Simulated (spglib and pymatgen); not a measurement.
## Ce(SiRu)$_{2}$ structure problem

Ce(SiRu)2: tetragonal, a = 4.1971 Å, b = 4.1971 Å, c = 9.7002 Å, α = 90.00°, β = 90.00°, γ = 90.00°.

Q: Give the spacings of the planes (-1 3 -1) and (1 -2 2) and the angle between them.

A: d(-1 3 -1) = 1.315 Å, d(1 -2 2) = 1.750 Å, angle between normals 164.5°; both lie in the zone [4 1 -1].

Q: Compute d for (2 0 -1) and (3 -2 2) and their interplanar angle.

A: d(2 0 -1) = 2.051 Å, d(3 -2 2) = 1.132 Å, angle between normals 42.1°; both lie in the zone [-2 -7 -4].

Q: Compute d for (301) and (-2 1 2) and their interplanar angle.

A: d(301) = 1.385 Å, d(-2 1 2) = 1.750 Å, angle between normals 140.7°; both lie in the zone [-1 -8 3].

The structure is the DFT-relaxed one (GGA, GGA+U or r2SCAN) of Materials Project entry mp-3566. Worked out with spglib and pymatgen to 0.01 Å.
